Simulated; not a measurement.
Band structure of Mn₂S₃ (P1, 10 atoms in the cell).

```
Mn2S3
1.0
    2.95641     1.70689     5.37984
   -2.95641     1.70689     5.37984
    0.00000    -3.41377     5.37984
Mn S
4 6
Direct
  0.35646   0.34496   0.35492
  0.14935   0.14443   0.15165
  0.64762   0.65228   0.64521
  0.84797   0.85130   0.85917
  0.55973   0.94569   0.24625
  0.25478   0.55416   0.93936
  0.93884   0.24672   0.56083
  0.43911   0.05860   0.75047
  0.74615   0.44983   0.05291
  0.05999   0.75203   0.43924
```
Moments meant for the start (each program seeds them in its own way; μB, in the order of the atoms Mn Mn Mn Mn S S S S S S): 4.0 4.0 4.0 4.0 0.0 0.0 0.0 0.0 0.0 0.0.

Level of theory: LDA (PW92), default PAW files made with PBE (plane waves).

Settings: basis.ecutwfc = 420 eV; kpoints.mp_grid.grid = 3 3 3; hamiltonian.xc = lda; hamiltonian.pseudopotentials = {kind: paw} (the program's default PAW files); magnetization.spin_polarized = true; scf.occupations.method = cold; scf.occupations.width = 0.05 eV; kpoints.band_path.path = [[0.0, 0.0, 0.0], [0.5, 0.0, 0.0], [0.5, 0.2337754, -0.2337754]]; kpoints.band_path.npoints = 6.

The starting cell was generated: these elements placed on a structure prototype, without a prior relaxation; it need not be a known phase or ordering of this composition. Its atoms were displaced at random. The magnetic order is the one reached from the typed start; others were not searched systematically. The program warned that, by what it read of turns of the moments, another magnetic order lies lower.

Levels in eV from the Fermi level, bands 49 to 56 of the first spin channel:
| point | 49 | 50 | 51 | 52 | 53 | 54 | 55 | 56 |
|---|---|---|---|---|---|---|---|---|
| Γ | -1.23 | -0.66 | -0.55 | -0.11 | 0.10 | 0.14 | 0.46 | 0.49 |
| L | -1.28 | -1.26 | -0.91 | -0.86 | 0.41 | 0.48 | 0.59 | 0.61 |
| B1 | -1.20 | -1.14 | -0.99 | -0.93 | -0.12 | -0.09 | 0.51 | 0.56 |

Bands cross the Fermi level along this path, so the cell is metallic at this level.

The net moment of the cell came out as 9.55 μB.

Keys are those of the program.
